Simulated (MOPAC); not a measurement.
Input file for MOPAC: PM7 on F2Mo (SMILES [F][Mo][F]), 2S+1 = 5, a spin state set in the input, which need not be the lowest.

```
PM7 1SCF PRECISE CHARGE=0 UHF MS=2 THREADS=1
F2Mo

Mo     0.37010223 1     0.23767831 1     0.15497727 1
F     -0.41404253 1     1.19487658 1    -1.26291346 1
F      0.01077158 1    -1.38508330 1     1.03761656 1
```

It printed:

```
*******************************************************************************
 **                                                                           **
 **                              MOPAC v23.2.5                                **
 **                                                                           **
 *******************************************************************************
 ** MOPAC's Digital Object Identifier: https://doi.org/10.5281/zenodo.6511958 **
 **                                                                           **
 ** Please cite the open-source release paper for use of this MOPAC version:  **
 ** J. E. Moussa and J. J. P. Stewart (2026)                                  **
 ** MOPAC: An open-source semiempirical molecular orbital program             **
 ** J. Open Source Softw., 11(119), 8025, https://doi.org/10.21105/joss.08025 **
 *******************************************************************************

                              PM7 CALCULATION RESULTS

 *******************************************************************************
 *  PM7        - The PM7 Hamiltonian to be used
 *  UHF        - UNRESTRICTED HARTREE-FOCK CALCULATION
 *
 *
 *
 *                 CHARGE ON SYSTEM = 0
 *
 *
 *
 *  MS=        - IN MECI, MAGNETIC COMPONENT OF SPIN =  2.0
 *  PRECISE    - TIGHTER CRITERIA TO BE USED
 *  1SCF       - DO 1 SCF AND THEN STOP
 *  THREADS=1  - MULTI-THREADING NOT USED
 *  T=         - A TIME OF 172800.0 SECONDS REQUESTED
 *  DUMP=N     - RESTART FILE WRITTEN EVERY 7200.0 SECONDS REQUESTED
 *******************************************************************************
PM7 1SCF PRECISE CHARGE=0 UHF MS=2 THREADS=1
 F2Mo

   ATOM   CHEMICAL          X               Y               Z
  NUMBER   SYMBOL      (ANGSTROMS)     (ANGSTROMS)     (ANGSTROMS)

     1      Mo          0.37010223  *   0.23767831  *   0.15497727  *
     2       F         -0.41404253  *   1.19487658  *  -1.26291346  *
     3       F          0.01077158  *  -1.38508330  *   1.03761656  *



          CARTESIAN COORDINATES

    NO.       ATOM           X           Y           Z

     1        Mo          0.3701      0.2377      0.1550
     2         F         -0.4140      1.1949     -1.2629
     3         F          0.0108     -1.3851      1.0376

 General Reference for PM7:
 "Optimization of Parameters for Semiempirical Methods VI: More Modifications to the
 NDDO Approximations and Re-optimization of Parameters", J. J. P. Stewart, J. Mol. Mod., 1:32, 19 (2013)
 https://link.springer.com/article/10.1007/s00894-012-1667-x

           Empirical Formula: Mo F2  =     3 atoms



      MOLECULAR POINT GROUP   :   C2v


          UHF CALCULATION, NO. OF ALPHA ELECTRONS =   12
                           NO. OF BETA  ELECTRONS =    8

 -------------------------------------------------------------------------------
 PM7 1SCF PRECISE CHARGE=0 UHF MS=2 THREADS=1
 F2Mo



     1SCF WAS SPECIFIED, SO BFGS WAS NOT USED
     SCF FIELD WAS ACHIEVED


                              PM7 CALCULATION
                                                       MOPAC v23.2.5 Linux




          FINAL HEAT OF FORMATION =        -35.72070 KCAL/MOL =    -149.45543 KJ/MOL


          COSMO AREA              =         96.65 SQUARE ANGSTROMS
          COSMO VOLUME            =         84.83 CUBIC ANGSTROMS

          IONIZATION POTENTIAL    =          9.680431 EV
          ALPHA SOMO LUMO (EV)    =         -9.680 -0.210
          BETA  SOMO LUMO (EV)    =        -14.110  0.309
          NO. OF ALPHA ELECTRONS  =         12
          NO. OF BETA  ELECTRONS  =          8
          MOLECULAR WEIGHT        =        133.9368         POINT GROUP:  C2v

          MOLECULAR DIMENSIONS (Angstroms)

            Atom       Atom       Distance
            F     3    F     2     3.48269
           Mo     1    F     3     0.71362
            F     3    F     2     0.00000


          SCF CALCULATIONS        =          1





   ATOM   CHEMICAL          X               Y               Z
  NUMBER   SYMBOL      (ANGSTROMS)     (ANGSTROMS)     (ANGSTROMS)

     1      Mo          0.37010223  *   0.23767831  *   0.15497727  *
     2       F         -0.41404253  *   1.19487658  *  -1.26291346  *
     3       F          0.01077158  *  -1.38508330  *   1.03761656  *

                             CARTESIAN COORDINATES

   1   Mo        0.370102230     0.237678310     0.154977270
   2    F       -0.414042530     1.194876580    -1.262913460
   3    F        0.010771580    -1.385083300     1.037616560


           Empirical Formula: Mo F2  =     3 atoms



      MOLECULAR POINT GROUP   :   C2v


          ALPHA EIGENVALUES
 -39.31549 -38.62159 -17.16096 -17.02247 -16.06607 -15.41895 -14.58744 -14.26244
 -12.06565 -11.71854  -9.95297  -9.68043  -0.21012   2.48397  82.46928  82.98961
  84.70710


           BETA EIGENVALUES
 -39.06090 -38.35163 -16.46153 -15.85649 -15.80677 -14.64240 -14.14266 -14.11013
   0.30888   0.37738   0.77468   1.15242   1.44710   2.91885  86.39017  87.15819
  87.69798


              NET ATOMIC CHARGES AND DIPOLE CONTRIBUTIONS

  ATOM NO.   TYPE          CHARGE      No. of ELECS.   s-Pop       p-Pop       d-Pop
    1         Mo           0.941110        5.0589     0.55911     0.00787     4.49191
    2          F          -0.470553        7.4706     1.94845     5.52210
    3          F          -0.470556        7.4706     1.94845     5.52210
 DIPOLE           X         Y         Z       TOTAL
 POINT-CHG.     2.584     1.504     1.210     3.226
 HYBRID         0.126     0.074     0.059     0.158
 SUM            2.711     1.578     1.269     3.384


          ATOMIC ORBITAL ELECTRON POPULATIONS

     Atom    s        px        py        pz      x^2-y^2     xz        z^2       yz        xy
    1 Mo   0.55911   0.00128   0.00363   0.00296   0.89294   0.84047   0.97525   0.88944   0.89381
    2  F   1.94845   1.90806   1.80627   1.80777
    3  F   1.94845   1.91701   1.77467   1.83043


                    (SZ)    =    2.000000
                    (S**2)  =    6.007030


          ATOMIC ORBITAL SPIN POPULATIONS

    Atom   Total    s     px     py     pz   x^2-y^2  xz     z^2    yz     xy
         Atomic
    1 Mo  3.8438  0.509  0.000  0.000  0.000  0.684  0.639  0.746  0.582  0.683
    2  F  0.0781  0.001  0.046  0.004  0.028
    3  F  0.0781  0.001  0.042  0.015  0.020

 **********************
 *                    *
 * JOB ENDED NORMALLY *
 *                    *
 **********************




 == MOPAC DONE ==
```

The run finished.

Cost: very roughly 0.03 core-seconds.
